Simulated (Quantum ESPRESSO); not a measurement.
## Rb₃TlF₆: field gradients at the nuclei

```xyz
10
Lattice="-3.5000 3.5000 4.9034 3.5000 -3.5000 4.9034 3.5000 3.5000 -4.9034" Properties=species:S:1:pos:R:3 pbc="T T T"
Rb     3.5000     0.0000     2.4517
Rb     0.0000     3.5000     2.4517
Rb     0.0000     0.0000     4.9034
Tl     0.0000     0.0000     0.0000
F      4.8307     0.0000     0.0000
F      2.1693     0.0000     0.0000
F      0.0000     4.8307     0.0000
F      0.0000     2.1693     0.0000
F      0.0000     0.0000     2.2771
F      0.0000     0.0000     7.5298
```
Geometry: a computed entry of the Materials Project; it was not checked against measured cells. It is Rb3TlF6 in I4/mmm; whether this form has been observed was not checked. Stability against distortions was not tested.

Computed: field gradients by the PAW reconstruction of the field gradient on a scalar-relativistic PBE ground state (a modified build of Quantum ESPRESSO, JTH datasets), 22.5 Ha, k-mesh 5×5×5 through Γ.

```json
[
 {"site": "Rb1 (atoms 1, 2)", "site symmetry": "-4m2", "Vzz (10²¹ V/m²)": "-9.78", "η_Q": "0.00", "∣C_Q∣ (MHz)": "65.3 (⁸⁵Rb)"},
 {"site": "Rb2 (atom 3)", "site symmetry": "4/mmm", "Vzz (10²¹ V/m²)": "-10.37", "η_Q": "0.00", "∣C_Q∣ (MHz)": "69.2 (⁸⁵Rb)"},
 {"site": "Tl (atom 4)", "site symmetry": "4/mmm", "Vzz (10²¹ V/m²)": "15.69", "η_Q": "0.00", "∣C_Q∣ (MHz)": "–"},
 {"site": "F1 (atoms 5, 6, 7, 8)", "site symmetry": "m2m", "Vzz (10²¹ V/m²)": "9.78", "η_Q": "0.02", "∣C_Q∣ (MHz)": "–"},
 {"site": "F2 (atoms 9, 10)", "site symmetry": "4mm", "Vzz (10²¹ V/m²)": "7.16", "η_Q": "0.00", "∣C_Q∣ (MHz)": "–"}
]
```

Quadrupole moments taken as inputs (sizes, barn, from the tables of PySCF and pymatgen): ⁸⁵Rb 0.276.

Convention: |Vzz| is the largest principal value, η_Q = (Vxx − Vyy)/Vzz, |C_Q| = |eQVzz/h|. Cores are frozen. Against all-electron runs on small test molecules, this scheme's |Vzz| missed by −6 to +4 % (−29 % in KF) on F. Rb, Tl had no test against all-electron runs. Spin–orbit coupling is left out, a limit on Tl. The structure is static (0 K, no zero-point motion).
